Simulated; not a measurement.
# What each level gives and costs: K3Sn4Au (Pmmn, 16 atoms in the cell)

Cell: a = 6.9477 Å, b = 12.3689 Å, c = 6.4889 Å, α = 90.00°, β = 90.00°, γ = 90.00°.

Program: an electronic-structure code, default PAW files made with PBE; each row names its functional.

Base settings: basis.ecutwfc = 420 eV; kpoints.mp_grid.grid = 2 1 2; kpoints.mp_grid.shift = 0.5 0.5 0.5; hamiltonian.xc = hse06; hamiltonian.pseudopotentials = {kind: paw} (the program's default PAW files); scf.occupations.method = gaussian; scf.occupations.width = 0.05 eV.

Differences are taken from HSE06, a reference of convenience: it is no measurement, and no ranking of the functionals follows.

Core times come from one kind of shared machine and are given to one figure; runs under 30 s give none.

The starting cell comes from a database of computed structures (which also holds hypothetical and non-ambient phases and stackings), without a prior relaxation at this level. Its lattice was rescaled by a random factor within 2.5 % of one. Spin-orbit coupling is off. The program's pressure includes its estimate of the finite-basis (Pulay) stress. The shifted mesh does not hold Γ, so a gap read on it misses any band edge there.

```csv
level,gap on the mesh less reference (eV),pressure less reference (GPa),largest difference in the force on any atom (eV/Å),core time / reference (rough)
PBEsol,-0.498,-0.86,0.103,–
PBE0,0.655,-0.06,0.023,1
HSE06,0.000,0.00,0.000,1
```

PBEsol ran in under 30 s, against roughly 200 s for HSE06.

Keys are those of the program.
